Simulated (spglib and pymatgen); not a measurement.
Film: SmSb2Au, P4/nmm, origin choice 1 (No. 129), a = b = 4.4230 Å, c = 10.2805 Å, α = β = γ = 90.00°.

Substrate: GaAs, F-43m (No. 216), a = b = c = 5.7502 Å, α = β = γ = 90.00°; face (001).

**Question.** Find a small coincidence cell for low-index faces of SmSb2Au on GaAs (001), and its misfit.

**Answer.** One answer among several that fit: lattice matching after Zur and McGill, cells up to 250 Å², about 3 % in length and 1 % in angle, strain as put on the film; geometry alone, chemistry at the interface ignored.

```csv
film face,film meshes,substrate meshes,area (Å²),side 1 (Å),side 2 (Å),angle (°),strain 1 (%),strain 2 (%)
(001),4,5,82.7,9.09,9.09,90.0,+2.8,+2.8
(100),none,–,–,–,–,–,–,–
(110),none,–,–,–,–,–,–,–
(101),4,12,198.4,11.50,17.25,90.0,+2.8,-2.5
```

GaAs: The structure is the DFT-relaxed one (GGA, GGA+U or r2SCAN) of Materials Project entry mp-2534.

Coordinates from mp-1079703 of the Materials Project (computed, not measured). Worked out with spglib and pymatgen to 0.01 Å.
